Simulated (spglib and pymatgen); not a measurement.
# Tc3Pt in P6₃/mmc

Space group P6₃/mmc (No. 194); a = b = 5.514 Å, c = 4.372 Å, α = β = 90.00°, γ = 120.00°

```tsv
atom	site	symmetry	x	y	z
Tc	6h	mm2	0.1575	0.3150	0.2500
Pt	2d	-6m2	0.6667	0.3333	0.2500
```

Question: List all atoms of the conventional cell.

Answer: 8 atoms, in fractional coordinates:

```tsv
atom	x	y	z
Tc	0.1575	0.3150	0.2500
Tc	0.1575	0.8425	0.2500
Tc	0.3150	0.1575	0.7500
Tc	0.6850	0.8425	0.2500
Tc	0.8425	0.1575	0.7500
Tc	0.8425	0.6850	0.7500
Pt	0.3333	0.6667	0.7500
Pt	0.6667	0.3333	0.2500
```

The structure is the DFT-relaxed one (GGA, GGA+U or r2SCAN) of Materials Project entry mp-867281. Analysis: spglib and pymatgen, 0.01 Å.
